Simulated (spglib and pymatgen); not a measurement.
**DyMoO4F in P2₁/c**

```cif
data_Dy4F4Mo4O16
_chemical_formula_sum 'Dy4 Mo4 O16 F4'
_space_group_name_H-M_alt 'P21/c'
_space_group_IT_number 14
_space_group_name_Hall '-P 2ybc'
_cell_length_a 5.27003
_cell_length_b 12.44383
_cell_length_c 6.73406
_cell_angle_alpha 90.000
_cell_angle_beta 113.155
_cell_angle_gamma 90.000
loop_
_atom_site_label
_atom_site_type_symbol
_atom_site_symmetry_multiplicity
_atom_site_Wyckoff_symbol
_atom_site_fract_x
_atom_site_fract_y
_atom_site_fract_z
_atom_site_occupancy
Dy1 Dy 4 e 0.63891 0.44870 0.30012 1
Mo1 Mo 4 e 0.07889 0.64333 0.13036 1
O1 O 4 e 0.00367 0.56887 0.33761 1
O2 O 4 e 0.19308 0.77738 0.20525 1
O3 O 4 e 0.30892 0.56521 0.03827 1
O4 O 4 e 0.23826 0.34709 0.09285 1
F1 F 4 e 0.45487 0.09761 0.03600 1
```

Question: What layers does a cut along (100) meet, and what is the surface unit cell?

Answer: Surface mesh 6.734 Å × 12.444 Å, angle 90.0°, area 83.80 Å². The stacking repeats (up to a lateral shift) every 4.846 Å. Layers (atoms within 0.1 Å grouped), per mesh:

| layer | height (Å) | atoms | gap to next (Å) |
|---|---|---|---|
| 1 | 0.00 | O2 | 0.22 |
| 2 | 0.22 | O2 | 0.34 |
| 3 | 0.56 | O2 | 0.25 |
| 4 | 0.81 | Dy2 | 0.45 |
| 5 | 1.27 | F2 | 0.44 |
| 6 | 1.71 | F2 | 0.45 |
| 7 | 2.16 | Dy2 | 0.25 |
| 8 | 2.41 | O2 | 0.34 |
| 9 | 2.76 | O2 | 0.22 |
| 10 | 2.97 | O2 | 0.55 |
| 11 | 3.53 | Mo2 | 0.38 |
| 12 | 3.91 | O4 | 0.38 |
| 13 | 4.29 | Mo2 | 0.55 |

Coordinates from mp-554213 of the Materials Project (computed, not measured). (spglib and pymatgen; tolerance 0.01 Å.)
